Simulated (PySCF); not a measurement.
Gas-phase reaction: 2 SiHCl3 + 2 Si2H5 = 3 H2 + 6 SiHCl

Computed with PySCF and rigid-rotor harmonic-oscillator thermochemistry at 1 bar. † marks an energy on the PBE0/def2-TZVP geometry and frequencies; other levels use their own. Open shells (unrestricted): Si2H5 (multiplicity 2); the rest are closed-shell singlets. Si2H5, SiHCl: computed as isolated molecules; such fragments, hydroxides, amides, oligomers or adducts are transient or little studied in the gas.

ωB97M-V/def2-TZVP† gives ΔH°(298 K) = 841 kJ.

What do M06-2X/def2-TZVP†, PBE0/def2-TZVP, LDA/def2-TZVP† give?

M06-2X/def2-TZVP†: 852 kJ; PBE0/def2-TZVP: 952 kJ; LDA/def2-TZVP†: 1012 kJ. For scale, ΔH°(298 K) is 841 kJ at this level, 954 kJ at ωB97X-V/def2-TZVP†, and runs from 719 to 1012 kJ over the 20 levels computed.
